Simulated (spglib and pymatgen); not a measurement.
# Sr2TlCuO5 structure problem

A powder of Sr$_{2}$TlCuO$_{5}$ is tetragonal.

Simulated powder pattern, Mo Kα, λ = 0.71073 Å (kinematic, ideal powder, no thermal factors, no anomalous dispersion; the 18 strongest lines at most, above 1 %, up to 2θ = 45°):

| 2θ (°) | I/Imax (%) |
|---|---|
| 4.47 | 12 |
| 11.79 | 27 |
| 13.43 | 8.9 |
| 14.12 | 100 |
| 15.44 | 60 |
| 16.08 | 11 |
| 17.93 | 20 |
| 20.52 | 21 |
| 21.91 | 30 |
| 23.75 | 27 |
| 25.04 | 13 |
| 26.15 | 40 |
| 28.45 | 20 |
| 31.17 | 9.8 |
| 33.50 | 11 |
| 34.96 | 11 |
| 39.56 | 11 |
| 41.13 | 9.8 |

What lattice and cell parameters give these lines?

Centring P, a = b = 3.7408 Å, c = 9.1200 Å, α = β = γ = 90.00°. Lines: 4.47° (001), 11.79° (101), 13.43° (003), 14.12° (102), 15.44° (110), 16.08° (111), 17.93° (004), 20.52° (113), 21.91° (200), 23.75° (114), 25.04° (105), 26.15° (212), 28.45° (204), 31.17° (220), 33.50° (215), 34.96° (310), 39.56° (314), 41.13° (322). The structure behind the pattern has space group P4/mmm (No. 123); the lines alone need not fix it.

The structure is the DFT-relaxed one (GGA, GGA+U or r2SCAN) of Materials Project entry mp-620290. (spglib and pymatgen; tolerance 0.01 Å.)
